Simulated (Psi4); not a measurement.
C2H2 (SMILES [C]=C), singlet, geometry from GFN2-xTB; CCSD(T)/3-21G (Psi4 1.11).

Input for Psi4:
```
memory 2 GB

molecule {
0 1
  C    -0.42358987    0.04211197    0.18653528
  C     0.74588654   -0.07415368   -0.32846431
  H    -0.65829888    0.73527653    0.98225098
  H    -1.27548111   -0.54302623   -0.13067682
}

set basis 3-21g
set puream true

energy('ccsd(t)')
print_variables()
```

Output, abridged:

```
   => Loading Basis Set <=

    Name: 3-21G
    Role: ORBITAL
    Keyword: BASIS

         ---------------------------------------------------------
                                   SCF
               by Justin Turney, Rob Parrish, Andy Simmonett
                          and Daniel G. A. Smith
                              RHF Reference
         ---------------------------------------------------------

  ==> Geometry <==

    Molecular point group: c1
    Full point group: C1

    Geometry (in Angstrom), charge = 0, multiplicity = 1:

       Center              X                  Y                   Z               Mass
    ------------   -----------------  -----------------  -----------------  -----------------
         C           -0.191783867607     0.510858836676    -0.000000000137    12.000000000000
         C            0.259189051846    -0.690407486226    -0.000000000137    12.000000000000
         H           -1.245636296476     0.751947948849    -0.000000000137     1.007825032230
         H            0.443054315475     1.385907061390     0.000000003399     1.007825032230

  Running in c1 symmetry.

  Rotational constants: A =     10.28205  B =      1.32457  C =      1.17341 [cm^-1]
  Rotational constants: A = 308248.19738  B =  39709.59420  C =  35177.86102 [MHz]
  Nuclear repulsion =   24.060529421083864

  Charge       = 0
  Multiplicity = 1
  Electrons    = 14
  Nalpha       = 7
  Nbeta        = 7

  ==> Algorithm <==

  SCF Algorithm Type is PK.
  DIIS enabled.
  MOM disabled.
  Fractional occupation disabled.
  Guess Type is SAD.
  Energy threshold   = 1.00e-08
  Density threshold  = 1.00e-08
  Integral threshold = 1.00e-12

  ==> Primary Basis <==

  Basis Set: 3-21G
    Blend: 3-21G
    Number of shells: 14
    Number of basis functions: 22
    Number of Cartesian functions: 22
    Spherical Harmonics?: true
    Max angular momentum: 1

  ==> Integral Setup <==

  Using in-core PK algorithm.
   Calculation information:
      Number of atoms:                   4
      Number of AO shells:              14
      Number of primitives:             24
      Number of atomic orbitals:        22
      Number of basis functions:        22

      Integral cutoff                 1.00e-12
      Number of threads:                 1

  Performing in-core PK
  Using 64262 doubles for integral storage.
  We computed 5562 shell quartets total.
  Whereas there are 5565 unique shell quartets.

  ==> DiskJK: Disk-Based J/K Matrices <==

    J tasked:                  Yes
    K tasked:                  Yes
    wK tasked:                  No
    Schwarz Cutoff:          1E-12

  Minimum eigenvalue in the overlap matrix is 1.3828433494E-02.
  Reciprocal condition number of the overlap matrix is 3.6669721421E-03.
    Using symmetric orthogonalization.

  ==> Pre-Iterations <==

  SCF Guess: Superposition of Atomic Densities via on-the-fly atomic UHF (no occupation information).

   -------------------------
    Irrep   Nso     Nmo
   -------------------------
     A         22      22
   -------------------------
    Total      22      22
   -------------------------

  ==> Iterations <==

                        Total Energy        Delta E     RMS |[F,P]|

   @RHF iter SAD:   -75.51103356144729   -7.55110e+01   0.00000e+00
   @RHF iter   1:   -76.30232424622315   -7.91291e-01   8.43154e-03 DIIS/ADIIS
   @RHF iter   2:   -76.33020540437124   -2.78812e-02   2.47653e-03 DIIS/ADIIS
   @RHF iter   3:   -76.33292560467483   -2.72020e-03   8.10823e-04 DIIS/ADIIS
   @RHF iter   4:   -76.33356497146565   -6.39367e-04   2.80076e-04 DIIS/ADIIS
   @RHF iter   5:   -76.33361801544459   -5.30440e-05   1.06575e-04 DIIS/ADIIS
   @RHF iter   6:   -76.33362813343436   -1.01180e-05   4.14872e-05 DIIS
   @RHF iter   7:   -76.33362937645327   -1.24302e-06   7.10384e-06 DIIS
   @RHF iter   8:   -76.33362940091959   -2.44663e-08   6.20250e-07 DIIS
   @RHF iter   9:   -76.33362940109775   -1.78161e-10   5.35884e-08 DIIS
[...]
  @RHF Final Energy:   -76.33362940109907
    Total Energy =                        -76.3336294010990741
[...]
     3        -0.180505010537849    1.099e-02    0.012198    0.035071    0.035071    0.177317
     4        -0.180568050750595    3.621e-03    0.012286    0.035123    0.035123    0.178699
     5        -0.180603215987658    1.316e-03    0.012276    0.035036    0.035036    0.178829
     6        -0.180589272541518    4.884e-04    0.012242    0.034855    0.034855    0.178637
     7        -0.180593392834935    1.217e-04    0.012231    0.034809    0.034809    0.178586
     8        -0.180593928895019    2.302e-05    0.012231    0.034808    0.034808    0.178577
     9        -0.180593539895875    6.588e-06    0.012230    0.034809    0.034809    0.178574
    10        -0.180593590825101    1.979e-06    0.012231    0.034809    0.034809    0.178573
    11        -0.180593557473554    6.248e-07    0.012231    0.034810    0.034810    0.178573
    12        -0.180593581306143    1.862e-07    0.012231    0.034810    0.034810    0.178573
    13        -0.180593579878898    7.275e-08    0.012231    0.034810    0.034810    0.178573

    Iterations converged.

    Largest TIA Amplitudes:
              4   0         0.0310914128
              6   6         0.0238496145
              4   7         0.0112288419
              5   2         0.0109835282
              4   3        -0.0104417192
              5   4         0.0084977425
              6   1        -0.0069579893
              5  11         0.0042408736
              5   9         0.0034583194
              3  14         0.0030629206

    Largest TIjAb Amplitudes:
      6   6   1   1        -0.1403964398
      5   5   0   0        -0.0999866122
      5   5   1   1        -0.0396675427
      4   4   0   0        -0.0368690982
      3   3   0   0        -0.0358949802
      5   5  11  11        -0.0358947957
      6   6   1   8        -0.0339874080
      6   6   8   1        -0.0339874080
      4   4   3   3        -0.0337603404
      3   5   0   0        -0.0310164423

    SCF energy       (wfn)                    =  -76.333629401099074
    Reference energy (file100)                =  -76.333629401099131

    Opposite-spin MP2 correlation energy      =   -0.123392016746783
    Same-spin MP2 correlation energy          =   -0.033083452111363
    Singles MP2 correlation energy            =   -0.000000000000000
    MP2 correlation energy                    =   -0.156475468858147
      * MP2 total energy                      =  -76.490104869957278

    Opposite-spin CCSD correlation energy     =   -0.151101731823604
    Same-spin CCSD correlation energy         =   -0.029491848055294
    Singles CCSD correlation energy           =    0.000000000000000
    CCSD correlation energy                   =   -0.180593579878898
      * CCSD total energy                     =  -76.514222980978033

            **************************
            *                        *
            *        CCTRIPLES       *
            *                        *
            **************************

    Wave function   =    CCSD_T
    Reference wfn   =      RHF

    Nuclear Rep. energy (wfn)                =   24.060529421083864
    SCF energy          (wfn)                =  -76.333629401099074
    Reference energy    (file100)            =  -76.333629401099131
    CCSD energy         (file100)            =   -0.180593579878898
    Total CCSD energy   (file100)            =  -76.514222980978033

    Number of ijk index combinations:               84
    Approx. words needed per explicit thread:           13500
    Number of threads for explicit ijk threading:    1

    MKL num_threads set to 1 for explicit threading.

    (T) energy                                =   -0.005975671448892
      * CCSD(T) total energy                  =  -76.520198652426927

  Variable Map:
  ----------------------------------------------------------------------------
[...]
  Array Variable Map:
  ----------------------------------------------------------------------------
[...]
[...]
```
